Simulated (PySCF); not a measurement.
Gas-phase reaction: 2 H3SiGeH3 = 2 GeH3 + Si2H6

Computed with PySCF and rigid-rotor harmonic-oscillator thermochemistry at 1 bar. † marks an energy on the PBE0/def2-TZVP geometry and frequencies; other levels use their own. MP2 and CCSD(T) freeze the core. 6-31G* has spherical d functions here. Open shells (unrestricted): GeH3 (multiplicity 2); the rest are closed-shell singlets. B3LYP is the form with VWN-RPA correlation. Ge: all electrons, no relativistic terms. GeH3: computed as isolated molecules; such fragments, hydroxides, amides, oligomers or adducts are transient or little studied in the gas. MP2 isn't extrapolated to the basis-set limit. CCSD(T) isn't extrapolated to the basis-set limit.

| level | ΔH°(298 K), kJ |
|---|---|
| B3LYP/6-31G* | … |
| CCSD(T)/def2-SVP† | … |
| MP2/def2-SVP† | … |
| MP2/def2-TZVPP† | 299 |
| PBE0/def2-QZVP† | 283 |
| PBE0/def2-SVP† | 287 |
| PBE0/def2-TZVP | 285 |
| ωB97X-V/def2-TZVP† | … |

Task: Complete the blanks.

Result: 
- B3LYP/6-31G*, ΔH°(298 K), kJ: 274
- CCSD(T)/def2-SVP†, ΔH°(298 K), kJ: 273
- MP2/def2-SVP†, ΔH°(298 K), kJ: 278
- ωB97X-V/def2-TZVP†, ΔH°(298 K), kJ: 303
